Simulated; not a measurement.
Unnamed-code run on Rb2MgF4 (I4/mmm, 7 atoms in the cell): self-consistent single point.

Method of the run: PBEsol, default PAW files made with PBE (plane waves; the unnamed code).

```xyz
7
Lattice="-2.0104 2.0104 6.8452 2.0104 -2.0104 6.8452 2.0104 2.0104 -6.8452" Properties=species:S:1:pos:R:3 pbc="T T T"
Rb     0.0000     0.0000     8.8874
Rb     0.0000     0.0000     4.8030
Mg     0.0000     0.0000     0.0000
F      2.0104     0.0000     0.0000
F      0.0000     2.0104     0.0000
F      0.0000     0.0000    11.7050
F      0.0000     0.0000     1.9854
```

Reference input (self-consistent single point, DFT, PBE0, plane waves, default PAW files made with PBE): basis.ecutwfc = 420 eV; kpoints.mp_grid.grid = 4 4 4; hamiltonian.xc = pbe0; hamiltonian.pseudopotentials = {kind: paw} (the program's default PAW files); scf.occupations.method = fixed. This run's input differs from it in these lines:

Input for the unnamed code:
```diff
@@ -19,3 +19,3 @@
 hamiltonian:
-  xc: pbe0
+  xc: pbesol
   pseudopotentials: { kind: paw }
```

The program printed (abridged):

```
SCF iter   1: F=—  HF=-11558.404511 eV  |F-HF|=—  |Δ(HF+E_count)|=         —  Δρ=1.19e-2  dr2=9.59e-2  ethr=1.77e-3  ⟨swp⟩=5.0  Hψ=1775  notcnv=0  defer=64
all-band conjugate gradients solve this SCF's bands
preconditioner: auto → Resta (q_TF=auto, 2.435 Å⁻¹)
SCF iter   2: F=—  HF=-11558.376547 eV  |F-HF|=—  |Δ(HF+E_count)|=   2.80e-2  Δρ=2.32e-3  dr2=2.35e-3  ethr=1.71e-4  ⟨swp⟩=2.0  Hψ=861  notcnv=0  defer=65
   [... lines left out ...]
SCF iter   4: F=—  HF=-11558.376152 eV  |F-HF|=—  |Δ(HF+E_count)|=   1.15e-4  Δρ=3.04e-4  dr2=5.85e-5  ethr=7.68e-7  ⟨swp⟩=2.0  Hψ=691  notcnv=0  defer=65
SCF iter   5: F=—  HF=-11558.375928 eV  |F-HF|=—  |Δ(HF+E_count)|=   2.23e-4  Δρ=7.68e-5  dr2=3.75e-6  ethr=1.04e-7  ⟨swp⟩=2.0  Hψ=711  notcnv=0  defer=38
SCF iter   6: F=—  HF=-11558.375931 eV  |F-HF|=—  |Δ(HF+E_count)|=   2.90e-6  Δρ=1.69e-5  dr2=1.93e-7  ethr=6.70e-9  ⟨swp⟩=2.0  Hψ=702  notcnv=0  defer=39
SCF iter   7: F=-11558.375932 eV  HF=-11558.375932 eV  |F-HF|=1.42e-8  |Δ(HF+E_count)|=   3.74e-7  Δρ=2.86e-6  dr2=6.16e-9  ethr=1.79e-10  ⟨swp⟩=12.6  Hψ=2587  notcnv=0
SCF 1 converged in 7 iterations: F = -11558.375932 eV  dr2 = 6.16e-9
Free energy (F): -11558.375932 eV
Internal energy: -11558.375932 eV  (E = F + TS)
E sigma→0 (E₀):  -11558.375932 eV
Fermi energy:    2.764317 eV
--- Forces (eV/Å), atoms counted from 1 ---
  atom   1  Rb    -0.00000000     0.00000000    -0.03697722
  atom   2  Rb     0.00000000     0.00000000     0.03697722
  atom   3  Mg    -0.00000000     0.00000000     0.00000000
  atom   4  F      0.00000000     0.00000000    -0.00000000
  atom   5  F      0.00000000     0.00000000    -0.00000000
  atom   6  F      0.00000000     0.00000000    -0.13914033
  atom   7  F      0.00000000    -0.00000000     0.13914033
--- Stress (GPa, compression-positive) ---
        1.158402       0.000000       0.000000
        0.000000       1.158402       0.000000
        0.000000      -0.000000       1.092065
  P = ⅓ Tr σ = 1.1363 GPa (11.363 kbar)
  The stress holds the Pulay correction. Without it, at fixed plane waves, as pw.x and ABINIT print it: P = 0.6812 GPa
```

The run converged in 7 iterations. Against the reference run the pressure goes from 2.21 to 1.14 GPa, the largest force goes from 0.060 to 0.139 eV/Å and the gap on the mesh goes from 9.517 to 6.504 eV.

The starting cell comes from a database of computed structures (which also holds hypothetical and non-ambient phases and stackings), without a prior relaxation at this level. Its lattice was rescaled by a random factor within 2.5 % of one. The unnamed code's pressure includes its estimate of the finite-basis (Pulay) stress.
